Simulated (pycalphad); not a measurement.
All values are pycalphad results on the COST 507 light-alloy database (1999) (1 atm), not direct measurements. The database dates from 1999; later assessments differ in places, in temperatures and in the compounds included. Phase fractions are per mole of atoms.

Question: Give the equilibrium state of Al-67.05W (wt.%) at 1277 °C.

Answer: AL4W, fraction 0.953, with 63.0 W wt.%; bcc, fraction 0.047, with 97.4 W wt.%.

Question: Give the equilibrium state of Al-67.05W (wt.%) at 1577 °C.

Answer: liquid, fraction 0.922, with 65.9 W wt.%; AL2W, fraction 0.078, with 77.3 W wt.%.

Database names, with the compositions (at.%) that they take in these runs: AL2W: Al 67 W 33; AL4W: Al 80 W 20.
